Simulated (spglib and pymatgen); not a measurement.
Space group Pnma (No. 62); a = 7.3572 Å, b = 4.9897 Å, c = 8.4541 Å, α = 90.00°, β = 90.00°, γ = 90.00°

```tsv
atom	site	symmetry	x	y	z
Nd	4c	.m.	0.1455	0.7500	0.1665
C	4c	.m.	0.3033	0.2500	0.3203
O	4c	.m.	0.0369	0.2500	0.6001
O	4c	.m.	0.2052	0.2500	0.1944
O	8d	1	0.3489	0.0248	0.3861
```

Q: Decompose the zone-centre vibrations into irreducible representations and say which are IR or Raman active.

A: Point group mmm, 24 atoms in the primitive cell, 72 modes. Γ = 11Ag + 7B1g + 11B2g + 7B3g + 7Au + 11B1u + 7B2u + 11B3u. Acoustic: B1u + B2u + B3u. IR active: 10B1u + 6B2u + 10B3u. Raman active: 11Ag + 7B1g + 11B2g + 7B3g. Silent: 7Au. (Labels as in phonopy's character tables, standard setting.)

Q: Can this crystal be polar, piezoelectric or chiral, and how many independent tensor components has it?

A: 
* **Point group**: mmm
* **Centre of inversion**: yes
* **Chiral (Sohncke) group**: no
* **Spontaneous polarisation**: forbidden
* **Dielectric tensor**: 3 independent; non-zero ε11, ε22, ε33
* **Piezoelectric tensor**: all zero
* **Elastic tensor**: 9 independent; non-zero C11, C12, C13, C22, C23, C33, C44, C55, C66

(Cartesian frame: a along x, b in the xy plane; Voigt indices.)

Coordinates from mp-1191793 of the Materials Project (computed, not measured). (spglib and pymatgen; tolerance 0.01 Å.)
